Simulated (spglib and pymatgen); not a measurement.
Space group Fm-3m (No. 225); a = 6.1114 Å, b = 6.1114 Å, c = 6.1114 Å, α = 90.00°, β = 90.00°, γ = 90.00°

```tsv
atom	site	symmetry	x	y	z
Ho	4a	m-3m	0.0000	0.0000	0.0000
Te	4b	m-3m	0.5000	0.5000	0.5000
```

List the strongest reflections for Cu Kα radiation (λ = 1.54184 Å).

Simulated powder pattern, Cu Kα, λ = 1.54184 Å (kinematic, ideal powder, no thermal factors, no anomalous dispersion; the 30 strongest lines at most, above 1 %, up to 2θ = 90°):

```tsv
2θ (°)	I/Imax (%)	hkl
25.24	3.6	(111)
29.23	100	(200)
41.81	76	(220)
49.46	2.2	(311)
51.82	27	(222)
60.61	13	(400)
68.68	35	(420)
76.34	26	(422)
```

Structure: Materials Project mp-919, relaxed with DFT. By spglib and pymatgen, symprec 0.01 Å.
